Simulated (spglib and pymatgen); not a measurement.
# LiAuF₆: a form to analyse

```cif
data_Au3F18Li3
_chemical_formula_sum 'Li3 Au3 F18'
_space_group_name_H-M_alt 'R-3 :H'
_space_group_IT_number 148
_space_group_name_Hall '-R 3'
_cell_length_a 4.93798
_cell_length_b 4.93798
_cell_length_c 13.55892
_cell_angle_alpha 90.000
_cell_angle_beta 90.000
_cell_angle_gamma 120.000
loop_
_atom_site_label
_atom_site_type_symbol
_atom_site_symmetry_multiplicity
_atom_site_Wyckoff_symbol
_atom_site_fract_x
_atom_site_fract_y
_atom_site_fract_z
_atom_site_occupancy
Li1 Li 3 b 0.00000 0.00000 0.50000 1
Au1 Au 3 a 0.00000 0.00000 0.00000 1
F1 F 18 f 0.01543 0.32372 0.08222 1
```

Question: List the strongest reflections for Mo Kα radiation (λ = 0.71073 Å).

Answer: Simulated powder pattern, Mo Kα, λ = 0.71073 Å (kinematic, ideal powder, no thermal factors, no anomalous dispersion; the 30 strongest lines at most, above 1 %, up to 2θ = 45°):

| 2θ (°) | I/Imax (%) | hkl |
|---|---|---|
| 9.02 | 41 | (0003) |
| 10.00 | 100 | (1 0 -1 1) |
| 11.28 | 88 | (0 1 -1 2) |
| 15.38 | 35 | (1 0 -1 4) |
| 16.55 | 16 | (1 1 -2 0) |
| 17.85 | 23 | (0 1 -1 5) |
| 18.88 | 51 | (2 -1 -1 3)+(1 1 -2 3) |
| 19.37 | 18 | (0 2 -2 1) |
| 20.07 | 16 | (2 0 -2 2) |
| 22.66 | 16 | (0 2 -2 4) |
| 23.24 | 11 | (1 0 -1 7) |
| 24.44 | 11 | (2 0 -2 5) |
| 24.62 | 34 | (2 -1 -1 6)+(1 1 -2 6) |
| 25.58 | 17 | (3 -1 -2 1)+(2 1 -3 1) |
| 26.07 | 8.7 | (0 1 -1 8) |
| 26.13 | 18 | (3 -2 -1 2)+(1 2 -3 2) |
| 28.20 | 15 | (3 -1 -2 4)+(2 1 -3 4) |
| 28.66 | 6.8 | (0 2 -2 7) |
| 28.87 | 14 | (3 0 -3 0) |
| 29.66 | 12 | (3 -2 -1 5)+(1 2 -3 5) |
| 30.31 | 11 | (0 3 -3 3)+(3 0 -3 3) |
| 31.04 | 6.3 | (2 0 -2 8) |
| 32.08 | 11 | (1 1 -2 9)+(2 -1 -1 9) |
| 33.28 | 8.4 | (2 1 -3 7)+(3 -1 -2 7) |
| 34.72 | 7.9 | (2 2 -4 3)+(4 -2 -2 3) |
| 35.01 | 7.4 | (1 3 -4 1)+(4 -3 -1 1) |
| 35.37 | 7.5 | (1 2 -3 8)+(3 -2 -1 8) |
| 35.42 | 8.5 | (3 1 -4 2)+(4 -1 -3 2) |
| 37.01 | 5.6 | (1 3 -4 4)+(4 -3 -1 4) |
| 38.30 | 7.9 | (2 2 -4 6)+(4 -2 -2 6) |

Structure: Materials Project mp-1079483, relaxed with DFT. Analysis: spglib and pymatgen, 0.01 Å.
